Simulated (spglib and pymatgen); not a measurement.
SmTl(MoO4)2 in P4/nnc

Space group P4/nnc, origin choice 1 (No. 126); a = b = 6.3721 Å, c = 9.6369 Å, α = β = γ = 90.00°

| atom | site | symmetry | x | y | z |
|---|---|---|---|---|---|
| Sm | 2b | 422 | 0.0000 | 0.0000 | 0.5000 |
| Tl | 2a | 422 | 0.0000 | 0.0000 | 0.0000 |
| Mo | 4d | -4.. | 0.0000 | 0.5000 | 0.2500 |
| O | 16k | 1 | 0.3902 | 0.1983 | 0.1385 |

In the conventional cell, repeated periodically, the Mo atom at (0.0000, 0.5000, 0.2500) of the first cell is removed; no atom relaxes.

**Question.** Which space group has the crystal after this change?

**Answer.** Tetragonal, point group -4 (order 4, from 16), Pearson symbol tP23. Sites in one of the equivalent settings:

Space group P-4 (No. 81); a = b = 6.372 Å, c = 9.637 Å, α = β = γ = 90.00°

```
atom  site  symmetry       x       y       z
----  ----  --------  ------  ------  ------
Sm      2g       2..  0.5000  0.0000  0.2500
Tl      2g       2..  0.0000  0.5000  0.2500
Mo      1a      -4..  0.0000  0.0000  0.0000
Mo      1b      -4..  0.0000  0.0000  0.5000
Mo      1d      -4..  0.5000  0.5000  0.5000
O       4h         1  0.6098  0.3017  0.1115
O       4h         1  0.1983  0.1098  0.1115
O       4h         1  0.3902  0.3017  0.3885
O       4h         1  0.1098  0.1983  0.6115
```

Structure: Materials Project mp-17006, relaxed with DFT. (spglib and pymatgen; tolerance 0.01 Å.)
